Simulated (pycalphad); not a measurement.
## Phase fractions of W-21.1Ti (at.%)

All values are pycalphad results on the COST 507 light-alloy database (1999) (1 atm), not direct measurements. These are 1990s assessments: newer ones move some temperatures and phases. Amounts are mole fractions of atoms. Kinetics are ignored, which matters at the lower temperatures.

```json
[
 {"T (K)": "3450", "liquid": "1.000", "bcc": "-", "hcp": "-"},
 {"T (K)": "3250", "liquid": "0.414", "bcc": "0.586", "hcp": "-"},
 {"T (K)": "3050", "liquid": "(withheld)", "bcc": "(withheld)", "hcp": "-"},
 {"T (K)": "2850", "liquid": "0.090", "bcc": "0.910", "hcp": "-"},
 {"T (K)": "2650", "liquid": "-", "bcc": "(withheld)", "hcp": "-"},
 {"T (K)": "650", "liquid": "-", "bcc": "0.962", "hcp": "0.038"}
]
```

### Question
Some entries are withheld; supply them.

### Answer

- 3050, liquid: 0.200
- 3050, bcc: 0.800
- 2650, bcc: 1.000
